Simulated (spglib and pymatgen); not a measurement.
Space group C2/m (No. 12); a = 14.3038 Å, b = 5.8691 Å, c = 6.8021 Å, α = 90.00°, β = 117.31°, γ = 90.00°

```json
[
 {"atom": "Bi", "site": "4i", "symmetry": "m", "x": "0.3995", "y": "0.0000", "z": "0.0954"},
 {"atom": "Bi", "site": "4i", "symmetry": "m", "x": "0.1293", "y": "0.0000", "z": "0.3547"},
 {"atom": "Pd", "site": "8j", "symmetry": "1", "x": "0.2734", "y": "0.2514", "z": "0.2358"},
 {"atom": "Pd", "site": "4h", "symmetry": "2", "x": "0.5000", "y": "0.2486", "z": "0.5000"},
 {"atom": "Pd", "site": "4i", "symmetry": "m", "x": "0.4036", "y": "0.5000", "z": "0.0887"},
 {"atom": "Pd", "site": "4i", "symmetry": "m", "x": "0.1330", "y": "0.5000", "z": "0.3581"}
]
```

Decompose the zone-centre vibrations into irreducible representations and say which are IR or Raman active.

Point group 2/m, 14 atoms in the primitive cell, 42 modes. Γ = 12Ag + 9Bg + 8Au + 13Bu. Acoustic: Au + 2Bu. IR active: 7Au + 11Bu. Raman active: 12Ag + 9Bg. Silent: none. (Labels as in phonopy's character tables, standard setting.)

The structure is the DFT-relaxed one (GGA, GGA+U or r2SCAN) of Materials Project entry mp-30464. Analysis: spglib and pymatgen, 0.01 Å.
